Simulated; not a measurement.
## Converging the field response of a KMgF3 (001), KF faces film

Aim: a convergence study of the equivalent conductor thickness of a KMgF3 (001), KF faces film, with the cost of each setting.

Calculated with an electronic-structure code; plane-wave DFT, PBE, built-in PAW, in the first sound run; inputs show where later runs differ.

### 1. The starting structure

The cell holds 12 atoms: 3 K, 7 F and 2 Mg. Cell: a = 3.990 Å, b = 3.990 Å, c = 25.980 Å, α = 90.0°, β = 90.0°, γ = 90.0°. It derives from KMgF3 (perovskite KMgF3). Vacuum lies along c.

### 2. Single point, setting first choice

The first choice: the default cutoff of 420 eV, a 8×8×1 mesh, 18 Å of vacuum, 0.1 V/Å and a tight threshold. Each later run changes one input against this one; other functionals and files bring their own cutoffs.

Input file input.yaml:

```yaml
crystal:
  lattice:
    - [3.99, 0.0, 0.0]
    - [0.0, 3.99, 0.0]
    - [0.0, 0.0, 25.98]
  atoms:
    - { symbol: K, position: [0.0, 0.0, 0.3464203233] }
    - { symbol: F, position: [0.5, 0.5, 0.3464203233] }
    - { symbol: Mg, position: [0.5, 0.5, 0.4232101617] }
    - { symbol: F, position: [0.0, 0.5, 0.4232101617] }
    - { symbol: F, position: [0.5, 0.0, 0.4232101617] }
    - { symbol: K, position: [0.0, 0.0, 0.5] }
    - { symbol: F, position: [0.5, 0.5, 0.5] }
    - { symbol: Mg, position: [0.5, 0.5, 0.5767898383] }
    - { symbol: F, position: [0.0, 0.5, 0.5767898383] }
    - { symbol: F, position: [0.5, 0.0, 0.5767898383] }
    - { symbol: K, position: [0.0, 0.0, 0.6535796767] }
    - { symbol: F, position: [0.5, 0.5, 0.6535796767] }
kpoints:
  mp_grid: { grid: [8, 8, 1] }
hamiltonian:
  xc: pbe
scf:
  occupations: { method: fixed }
  convergence: { dr2_threshold: 1.0e-10 }
efield:
  axis: 3
  dipole_correction: true
  ramp_position: 0.97
  ramp_width: 0.06
  amplitude: 0.1
output:
  write_potential: true
  write_density: true
  volumetric_format: npy
```

Command:

```console
$ dft run input.yaml --threads 4 --pin off --max-ram 6144MiB --backend cpu --events-out ev --progress --plain --runs-dir out
```

Numbers of over 12 decimals in the logs are rounded to 6 here.

The program printed:

```text
Engine: dft, x86_64-unknown-linux-gnu
Pseudopotentials: kind: paw
Pseudopotential: K, paw, valence charge 9, recommended cutoff 420 eV (normal), K.paw
Pseudopotential: F, paw, valence charge 7, recommended cutoff 420 eV (normal), F.paw
Pseudopotential: Mg, paw, valence charge 10, recommended cutoff 420 eV (normal), Mg.paw
Functional definition: PBE
  parameter kappa = 0.804
  parameter beta = 0.066725
  exchange = pbe_x(kappa = kappa, mu = beta*pi^2/3)
  correlation = pbe_c(beta = beta)
Crystal: 12 atoms, lattice volume = 413.604 Å³
Basis set: ecut = 420 eV, 8087 PW (Γ)
Bands: 60, of which v1, the nominal top of the filled ones, is band 48 counted from 1 (47 counted from 0)
Symmetry: 8 space group operations
k-points: 15 of 64
Non-local potential: K, projectors of the file, l = 0: 3, l = 1: 2, l = 2: 2
Non-local potential: F, projectors of the file, l = 0: 2, l = 1: 2, l = 2: 1
Non-local potential: Mg, projectors of the file, l = 0: 3, l = 1: 2, l = 2: 1
PAW form: soft (Blöchl's): semilocal exchange-correlation on the pseudo side does not see the compensation charge
PAW one-centre angular grid: K, 110 points (default); XC on 64 Gauss nodes
PAW one-centre angular grid: F, 110 points (default); XC on 64 Gauss nodes
PAW one-centre angular grid: Mg, 110 points (default); XC on 64 Gauss nodes
Initial density: superposition of atomic densities (neutral atoms: chi_scale 0, normalization atom, screened)
Initial wavefunctions: pseudopotential atomic-orbital guess
Functional: x = pbe(κ = 0.804, μ = 0.219515), c = pbe(β = 0.066725)
SCF iter   1: F=—  HF=-14144.577243 eV  |F-HF|=—  |Δ(HF+E_count)|=         —  Δρ=6.85e-2  dr2=1.97e1  ethr=3.10e-3  p=0.099 e·Å  D=4.35e-2 V/Å  ΔV_dip=-1.13 eV  dr2_dipole=2.00e-3  V_vac-E_F(+/−)=14.11/12.87 eV  ⟨swp⟩=5.5  Hψ=3371  notcnv=0  defer=137
efield: sawtooth ramp at fractional position 0.9700 (set: `efield.ramp_position`, or a place that a band, a saddle search or an elastic batch's reference lends), width 0.0600; the density the first Hamiltonian is built on has a dipole p = 0.099 e·Å; the dipole correction subtracts the counter field D = 4.35e-2 V/Å, which shifts the + side's vacuum level by -1.13 eV against the − side's; the planar-averaged density in the ramp window peaks in size at 8.3e-7 e/Å³
preconditioner: auto → Resta (q_TF=auto, 2.139 Å⁻¹)  ε∞=1.7  [insulator: Δε(μ)=9.163 eV  Ē_g=20.034 eV  n_scr=60 (ndim 8)  ℏωp=16.3 eV  f_vac=0.562  ε∞_Penn≈1.7  vacuum switching on, ρ_ref=2.9e-2 e/Å³]
SCF iter   2: F=—  HF=-14138.426864 eV  |F-HF|=—  |Δ(HF+E_count)|=    6.15e0  Δρ=3.37e-2  dr2=1.78e0  ethr=3.10e-3  p=0.065 e·Å  D=2.86e-2 V/Å  ΔV_dip=-0.74 eV  dr2_dipole=1.45e-4  V_vac-E_F(+/−)=8.48/6.85 eV  ⟨swp⟩=3.7  Hψ=2013  notcnv=0  defer=143  κ⁻¹=1.0e0(r=1)
SCF iter   3: F=—  HF=-14137.988314 eV  |F-HF|=—  |Δ(HF+E_count)|=   4.39e-1  Δρ=9.64e-3  dr2=3.60e-1  ethr=1.85e-3  p=0.058 e·Å  D=2.52e-2 V/Å  ΔV_dip=-0.66 eV  dr2_dipole=4.72e-5  V_vac-E_F(+/−)=8.22/6.50 eV  ⟨swp⟩=2.1  Hψ=1567  notcnv=0  defer=142  κ⁻¹=1.3e-2(r=2)
SCF iter   4: F=—  HF=-14137.917049 eV  |F-HF|=—  |Δ(HF+E_count)|=   7.13e-2  Δρ=2.58e-3  dr2=1.67e-2  ethr=3.75e-4  p=0.047 e·Å  D=2.06e-2 V/Å  ΔV_dip=-0.53 eV  dr2_dipole=3.67e-6  V_vac-E_F(+/−)=6.76/4.92 eV  ⟨swp⟩=3.3  Hψ=1546  notcnv=0  defer=141  κ⁻¹=1.8e-3(r=3)
SCF iter   5: F=—  HF=-14137.915417 eV  |F-HF|=—  |Δ(HF+E_count)|=   1.63e-3  Δρ=8.56e-4  dr2=1.46e-3  ethr=1.74e-5  p=0.048 e·Å  D=2.09e-2 V/Å  ΔV_dip=-0.54 eV  dr2_dipole=9.12e-7  V_vac-E_F(+/−)=6.81/4.98 eV  ⟨swp⟩=3.1  Hψ=1376  notcnv=0  defer=150  κ⁻¹=1.4e-4(r=4)
SCF iter   6: F=—  HF=-14137.916157 eV  |F-HF|=—  |Δ(HF+E_count)|=   7.39e-4  Δρ=2.83e-4  dr2=1.43e-4  ethr=1.52e-6  p=0.049 e·Å  D=2.14e-2 V/Å  ΔV_dip=-0.56 eV  dr2_dipole=2.96e-9  V_vac-E_F(+/−)=6.85/5.03 eV  ⟨swp⟩=3.3  Hψ=1441  notcnv=0  defer=150  κ⁻¹=8.0e-6(r=5)
SCF iter   7: F=—  HF=-14137.916281 eV  |F-HF|=—  |Δ(HF+E_count)|=   1.24e-4  Δρ=7.49e-5  dr2=1.73e-5  ethr=1.48e-7  p=0.049 e·Å  D=2.14e-2 V/Å  ΔV_dip=-0.56 eV  dr2_dipole=5.25e-10  V_vac-E_F(+/−)=6.84/5.02 eV  ⟨swp⟩=2.0  Hψ=1355  notcnv=0  defer=150  κ⁻¹=2.8e-7(r=6)
SCF iter   8: F=—  HF=-14137.916282 eV  |F-HF|=—  |Δ(HF+E_count)|=   1.40e-6  Δρ=2.22e-5  dr2=1.19e-6  ethr=1.80e-8  p=0.049 e·Å  D=2.14e-2 V/Å  ΔV_dip=-0.56 eV  dr2_dipole=5.37e-10  V_vac-E_F(+/−)=6.84/5.02 eV  ⟨swp⟩=2.1  Hψ=1320  notcnv=0  defer=144  κ⁻¹=7.2e-8(r=7)
SCF iter   9: F=—  HF=-14137.916509 eV  |F-HF|=—  |Δ(HF+E_count)|=   2.26e-4  Δρ=9.53e-6  dr2=3.06e-7  ethr=1.24e-9  p=0.049 e·Å  D=2.14e-2 V/Å  ΔV_dip=-0.56 eV  dr2_dipole=4.97e-11  V_vac-E_F(+/−)=6.84/5.02 eV  ⟨swp⟩=2.0  Hψ=1312  notcnv=0  defer=136  κ⁻¹=3.3e-9(r=8)
SCF iter  10: F=—  HF=-14137.916509 eV  |F-HF|=—  |Δ(HF+E_count)|=   2.11e-8  Δρ=1.62e-6  dr2=7.73e-9  ethr=3.19e-10  p=0.049 e·Å  D=2.14e-2 V/Å  ΔV_dip=-0.56 eV  dr2_dipole=3.58e-12  V_vac-E_F(+/−)=6.84/5.02 eV  ⟨swp⟩=2.0  Hψ=1319  notcnv=0  defer=136  κ⁻¹=9.8e-9(r=8)
SCF iter  11: F=—  HF=-14137.916509 eV  |F-HF|=—  |Δ(HF+E_count)|=   4.71e-9  Δρ=3.96e-7  dr2=3.32e-10  ethr=8.06e-12  p=0.049 e·Å  D=2.14e-2 V/Å  ΔV_dip=-0.56 eV  dr2_dipole=9.45e-14  V_vac-E_F(+/−)=6.84/5.02 eV  ⟨swp⟩=2.0  Hψ=1370  notcnv=0  defer=136  κ⁻¹=2.8e-9(r=8)
SCF iter  12: F=-14137.916509 eV  HF=-14137.916509 eV  |F-HF|=1.27e-11  |Δ(HF+E_count)|=  4.95e-10  Δρ=1.38e-7  dr2=3.60e-11  ethr=1.00e-12  p=0.049 e·Å  D=2.14e-2 V/Å  ΔV_dip=-0.56 eV  dr2_dipole=1.67e-15  V_vac-E_F(+/−)=6.84/5.02 eV  ⟨swp⟩=16.3  Hψ=4477  notcnv=0
SCF 1 converged in 12 iterations: F = -14137.916509 eV  dr2 = 3.60e-11
  greatest PAW one-centre occupation: 1.000 electrons in one spin orbital (limit 2), on the Mg atom at site 2 (counted from 0), in its partial waves of l = 0
WARN: The output density's exchange-correlation potential varies sharply where the density is thin. Do not read a vacuum level from v_tot or v_xc, or from such a field of the output density. On a cell that repeats whose density bears no net charge and no dipole along the vacuum's axis use v_es (v_loc + v_h of the components); under efield.dipole_correction with no amplitude use v_es + v_field, which holds any externa [...]
SCF converged after 12 iterations
Stability not checked: this state was not tested for a lower state beside it, because the mixer in use, unlike msr1, does not test its closes by its own steps (another_mixer; see scf.mixing.algorithm and scf.lower_state_search)
Free energy (F): -14137.916509 eV
Harris-Foulkes:  -14137.916509 eV  (|F-HF|=1.27e-11)
Internal energy: -14137.916509 eV  (E = F + TS)
E sigma→0 (E₀):  -14137.916509 eV
Fermi energy:    -2.496484 eV
Dipole field:    D = 0.021395 V/Å  (p = 0.048904 e·Å, saw-weighted, corrected)
Work function:   not extracted (applied field tilts the vacuum); planar V_es + V_field profile in the machine report
Levels:          The Fermi level and band energies are counted from a zero that moves with the ramp; work functions are not
--- Per-component energies (eV) ---
  E_band       = -1637.712350
  E_kinetic    = 2373.024981
  E_local      = -100662.897743  (includes V_loc(G=0)·N_el)
  E_nonlocal   = 741.466190
  E_hartree    = 48905.361898
  E_xc         = -1030.085116
  E_vxc        = -1295.776919  (∫ρ·V_xc dr)
  E_paw        = -4334.084598  (= ΣΔE_a)
  E_vpaw       = -604.263763  (= ΣTr[D̂ρ^β])
  E_aug_tail   = 0.014493  (compensation charges beyond the density's cutoff)
  E_efield     = -0.004367  (sawtooth field / dipole correction)
  E_vefield    = -0.003844  (∫n·V_field dr)
  E_ewald      = 39869.287753
  E_smearing   = -0.000000  (= −TS)
  E_closure    = -0.000000  (closes the sum)
  Σ components = -14137.916509   (vs F -14137.916509, Δ=0.00e0)
--- Band table (eV; the first three rows and the last of 15) ---
  k-point 0: bands = [... 44 lower, -2.9175, -2.8764, -2.5610, -2.5610, 2.4195, 3.1906, 3.3097, 4.5048, ... 8 higher]
  k-point 1: bands = [... 44 lower, -2.9406, -2.8578, -2.5844, -2.5771, 2.5715, 3.3473, 3.4648, 4.6652, ... 8 higher]
  k-point 2: bands = [... 44 lower, -2.8868, -2.8837, -2.6406, -2.5819, 3.0136, 3.7957, 3.9171, 5.1285, ... 8 higher]
  k-point 14: bands = [... 44 lower, -2.8194, -2.6615, -2.4965, -2.4965, 6.3236, 6.3236, 6.5629, 6.8851, ... 8 higher]
```

Elapsed: 13 s, on 4 threads of Intel Xeon Platinum 8259CL at 2.50GHz (Skylake/Cascade Lake), shared host; peak memory 1 GiB.

This step gave:

| Item | Value |
| --- | --- |
| gap on the k-mesh | 4.916 eV |
| dipole along the normal | 0.04890 e·Å |
| equivalent conductor thickness p/(ε₀AE) | 5.559 Å |

Running mean over 3.99 Å of the planar mean, with the applied field; the ramp of the sawtooth is left out. Electron's electrostatic potential energy less the highest filled level against z:

```tsv
z (Å)	electron's electrostatic potential energy less the highest filled level (eV)
4	5.35
5	5.44
6	5.49
7	4.23
8	2.92
9	1.32
10	-0.247
11	-0.206
12	-0.145
13	-0.0977
14	-0.0494
15	-0.0168
16	0.0377
17	1.77
18	3.44
19	4.95
20	6.34
21	6.49
22	6.59
```

The dipole corresponds to a conductor 5.559 Å thick.

### 3. Single point, box 26 Å

input.yaml: that of step 2 with these lines changed.

```diff
@@ -31,2 +31,4 @@
   amplitude: 0.1
+basis:
+  ecutwfc: "250 eV"
 output:
```

The program printed:

```text
Warning: basis.ecutwfc = 250 eV is below the records' recommended 420 eV, and the density's cutoff is lower with it unless basis.ecutrho_ratio is high enough to keep the records' density cutoff: compare with a run at a higher cutoff
[...]
k-point 0: bands = [... 44 lower, -3.0285, -3.0285, -2.6781, -2.6781, 2.2501, 2.9951, 3.0965, 4.1978, ... 8 higher]
  k-point 1: bands = [... 44 lower, -3.0608, -3.0348, -2.7123, -2.7016, 2.4011, 3.1466, 3.2582, 4.3558, ... 8 higher]
  k-point 2: bands = [... 44 lower, -3.0433, -3.0279, -2.7341, -2.7191, 2.8446, 3.5933, 3.7165, 4.8170, ... 8 higher]
  k-point 14: bands = [... 44 lower, -2.9955, -2.8809, -2.6619, -2.6619, 6.2722, 6.2722, 6.4876, 6.8491, ... 8 higher]
[key lines of the parts left out:]
SCF converged after 12 iterations
Free energy (F): -14116.994919 eV
Fermi energy:    -2.661851 eV
Dipole field:    D = 0.021268 V/Å  (p = 0.048612 e·Å, saw-weighted, corrected)
```

Wall time 5.8 s (4 threads); peak memory 0.65 GiB.

The dipole corresponds to a conductor 5.525 Å thick, -0.60 % from the first choice, at 0.46 times its CPU time.

### 4. Single point, box 26 Å (run 2)

input.yaml: that of step 3 with these lines changed.

```diff
@@ -32,3 +32,3 @@
 basis:
-  ecutwfc: "250 eV"
+  ecutwfc: "330 eV"
 output:
```

The program printed:

```text
[...]
Crystal: 12 atoms, lattice volume = 413.604 Å³
Basis set: ecut = 330 eV, 5617 PW (Γ)
Bands: 60, of which v1, the nominal top of the filled ones, is band 48 counted from 1 (47 counted from 0)
Symmetry: 8 space group operations
k-points: 15 of 64
[...]
k-point 0: bands = [... 44 lower, -2.9268, -2.8835, -2.5710, -2.5710, 2.3828, 3.1616, 3.2266, 4.4183, ... 8 higher]
  k-point 1: bands = [... 44 lower, -2.9492, -2.8631, -2.5934, -2.5862, 2.5344, 3.3154, 3.3844, 4.5773, ... 8 higher]
  k-point 2: bands = [... 44 lower, -2.8960, -2.8955, -2.6503, -2.5932, 2.9763, 3.7606, 3.8395, 5.0384, ... 8 higher]
  k-point 14: bands = [... 44 lower, -2.8323, -2.6764, -2.5108, -2.5108, 6.3150, 6.3150, 6.5452, 6.8801, ... 8 higher]
[key lines of the parts left out:]
SCF converged after 12 iterations
Free energy (F): -14136.232542 eV
Fermi energy:    -2.510801 eV
Dipole field:    D = 0.021370 V/Å  (p = 0.048846 e·Å, saw-weighted, corrected)
```

The job ended after 8.3 s (4 threads; peak memory 0.81 GiB; 32 s of CPU time).

The dipole corresponds to a conductor 5.552 Å thick, -0.12 % from the first choice, at 0.66 times its CPU time.

### 5. Single point, box 26 Å (run 3)

input.yaml: that of step 4 with these lines changed.

```diff
@@ -32,3 +32,3 @@
 basis:
-  ecutwfc: "330 eV"
+  ecutwfc: "600 eV"
 output:
```

The program printed:

```text
[...]
Crystal: 12 atoms, lattice volume = 413.604 Å³
Basis set: ecut = 600 eV, 13719 PW (Γ)
Bands: 60, of which v1, the nominal top of the filled ones, is band 48 counted from 1 (47 counted from 0)
Symmetry: 8 space group operations
k-points: 15 of 64
[...]
k-point 0: bands = [... 44 lower, -2.9171, -2.8756, -2.5607, -2.5607, 2.4227, 3.1916, 3.3513, 4.5351, ... 8 higher]
  k-point 1: bands = [... 44 lower, -2.9400, -2.8571, -2.5841, -2.5768, 2.5748, 3.3490, 3.5058, 4.6963, ... 8 higher]
  k-point 2: bands = [... 44 lower, -2.8863, -2.8830, -2.6402, -2.5815, 3.0169, 3.7984, 3.9576, 5.1611, ... 8 higher]
  k-point 14: bands = [... 44 lower, -2.8189, -2.6603, -2.4962, -2.4962, 6.3247, 6.3247, 6.5607, 6.8857, ... 8 higher]
[key lines of the parts left out:]
SCF converged after 12 iterations
Free energy (F): -14137.951727 eV
Fermi energy:    -2.496153 eV
Dipole field:    D = 0.021399 V/Å  (p = 0.048913 e·Å, saw-weighted, corrected)
```

Run time: 22 s. Hardware: 4 threads; peak memory 1.5 GiB.

The dipole corresponds to a conductor 5.560 Å thick, +0.02 % from the first choice, at 1.7 times its CPU time.

### 6. Run, box 26 Å

input.yaml: that of step 5 with these lines changed.

```diff
@@ -19,3 +19,3 @@
 kpoints:
-  mp_grid: { grid: [8, 8, 1] }
+  mp_grid: { grid: [1, 1, 1] }
 hamiltonian:
@@ -31,4 +31,2 @@
   amplitude: 0.1
-basis:
-  ecutwfc: "600 eV"
 output:
```

The program printed:

```text
[...]
Crystal: 12 atoms, lattice volume = 413.604 Å³
Basis set: ecut = 420 eV, 8087 PW (Γ)
Bands: 60, of which v1, the nominal top of the filled ones, is band 48 counted from 1 (47 counted from 0)
Symmetry: 8 space group operations
k-points: 1
[...]
Internal energy: -14134.150635 eV  (E = F + TS)
E sigma→0 (E₀):  -14134.150635 eV
Fermi energy:    -2.188472 eV
Dipole field:    D = 0.023190 V/Å  (p = 0.053005 e·Å, saw-weighted, corrected)
Work function:   not extracted (applied field tilts the vacuum); planar V_es + V_field profile in the machine report
[...]
--- Band table (eV) ---
  k-point 0: bands = [... 44 lower, -2.5299, -2.5299, -2.1885, -2.1885, 2.3898, 3.1319, 3.3487, 4.5155, ... 8 higher]
[key lines of the parts left out:]
SCF converged after 12 iterations
Free energy (F): -14134.150635 eV
```

Elapsed: 1.6 s, on 4 threads; peak memory 0.44 GiB.

The dipole corresponds to a conductor 6.025 Å thick, +8.39 % from the first choice, at 0.100 times its CPU time.

### 7. Single point, box 26 Å (run 4)

input.yaml: that of step 6 with these lines changed.

```diff
@@ -19,3 +19,3 @@
 kpoints:
-  mp_grid: { grid: [1, 1, 1] }
+  mp_grid: { grid: [2, 2, 1] }
 hamiltonian:
```

The program printed:

```text
[...]
Crystal: 12 atoms, lattice volume = 413.604 Å³
Basis set: ecut = 420 eV, 8087 PW (Γ)
Bands: 60, of which v1, the nominal top of the filled ones, is band 48 counted from 1 (47 counted from 0)
Symmetry: 8 space group operations
k-points: 3 of 4
[...]
--- Band table (eV) ---
  k-point 0: bands = [... 44 lower, -2.9079, -2.8702, -2.5516, -2.5516, 2.4200, 3.1907, 3.3100, 4.5046, ... 8 higher]
  k-point 1: bands = [... 44 lower, -2.8679, -2.8460, -2.7099, -2.5661, 4.5787, 4.7729, 5.3143, 5.5396, ... 8 higher]
  k-point 2: bands = [... 44 lower, -2.8115, -2.6579, -2.4886, -2.4886, 6.3245, 6.3245, 6.5633, 6.8852, ... 8 higher]
[key lines of the parts left out:]
SCF converged after 12 iterations
Free energy (F): -14137.893853 eV
Fermi energy:    -2.488650 eV
Dipole field:    D = 0.021433 V/Å  (p = 0.048990 e·Å, saw-weighted, corrected)
```

Elapsed: 2.8 s, on 4 threads; peak memory 0.69 GiB; 9.5 s of CPU time.

The dipole corresponds to a conductor 5.568 Å thick, +0.18 % from the first choice, at 0.20 times its CPU time.

### 8. Single point, box 26 Å (run 5)

input.yaml: that of step 7 with these lines changed.

```diff
@@ -19,3 +19,3 @@
 kpoints:
-  mp_grid: { grid: [2, 2, 1] }
+  mp_grid: { grid: [4, 4, 1] }
 hamiltonian:
```

The program printed:

```text
[...]
Crystal: 12 atoms, lattice volume = 413.604 Å³
Basis set: ecut = 420 eV, 8087 PW (Γ)
Bands: 60, of which v1, the nominal top of the filled ones, is band 48 counted from 1 (47 counted from 0)
Symmetry: 8 space group operations
k-points: 6 of 16
[...]
k-point 0: bands = [... 44 lower, -2.9175, -2.8763, -2.5609, -2.5609, 2.4195, 3.1906, 3.3097, 4.5048, ... 8 higher]
  k-point 1: bands = [... 44 lower, -2.8868, -2.8836, -2.6405, -2.5819, 3.0136, 3.7958, 3.9172, 5.1285, ... 8 higher]
  k-point 2: bands = [... 44 lower, -2.8748, -2.8526, -2.7190, -2.5727, 4.5782, 4.7725, 5.3141, 5.5396, ... 8 higher]
  k-point 5: bands = [... 44 lower, -2.8194, -2.6615, -2.4964, -2.4964, 6.3236, 6.3236, 6.5629, 6.8851, ... 8 higher]
[key lines of the parts left out:]
SCF converged after 12 iterations
Free energy (F): -14137.916572 eV
Fermi energy:    -2.496442 eV
Dipole field:    D = 0.021395 V/Å  (p = 0.048903 e·Å, saw-weighted, corrected)
```

Run time: 6 s. Hardware: 4 threads; peak memory 0.79 GiB.

The dipole corresponds to a conductor 5.558 Å thick, -0.00 % from the first choice, at 0.44 times its CPU time.

### 9. Run, box 26 Å (run 2)

input.yaml: that of step 8 with these lines changed.

```diff
@@ -19,3 +19,3 @@
 kpoints:
-  mp_grid: { grid: [4, 4, 1] }
+  mp_grid: { grid: [16, 16, 1] }
 hamiltonian:
```

The program printed:

```text
[...]
Crystal: 12 atoms, lattice volume = 413.604 Å³
Basis set: ecut = 420 eV, 8087 PW (Γ)
Bands: 60, of which v1, the nominal top of the filled ones, is band 48 counted from 1 (47 counted from 0)
Symmetry: 8 space group operations
k-points: 45 of 256
[...]
k-point 0: bands = [... 44 lower, -2.9175, -2.8764, -2.5610, -2.5610, 2.4195, 3.1906, 3.3097, 4.5048, ... 8 higher]
  k-point 1: bands = [... 44 lower, -2.9235, -2.8599, -2.5671, -2.5668, 2.4578, 3.2302, 3.3487, 4.5453, ... 8 higher]
  k-point 2: bands = [... 44 lower, -2.9406, -2.8578, -2.5844, -2.5771, 2.5715, 3.3473, 3.4648, 4.6652, ... 8 higher]
  k-point 44: bands = [... 44 lower, -2.8194, -2.6615, -2.4965, -2.4965, 6.3236, 6.3236, 6.5629, 6.8851, ... 8 higher]
[key lines of the parts left out:]
SCF converged after 12 iterations
Free energy (F): -14137.916520 eV
Fermi energy:    -2.496484 eV
Dipole field:    D = 0.021395 V/Å  (p = 0.048904 e·Å, saw-weighted, corrected)
```

Elapsed: 38 s, on 4 threads; peak memory 1.6 GiB.

The dipole corresponds to a conductor 5.559 Å thick, +0.00 % from the first choice, at 3.1 times its CPU time.

(Part 1 of 3 ends here.)

[Logs are printed without paths, hosts, clocks, repeated set-up lines and the standing remarks that a program may print on its own settings, such as how far it seeks lower states.]

[Hosts, paths, dates, database ids (printed as entryN), source tags and the programs' standing remarks are cut or masked in the printed files.]

[Maps of the electrostatic potential energy from the program leave out the sawtooth potential of an applied field or a dipole correction, so their vacuum need not be flat; planar profiles and work functions include it.]
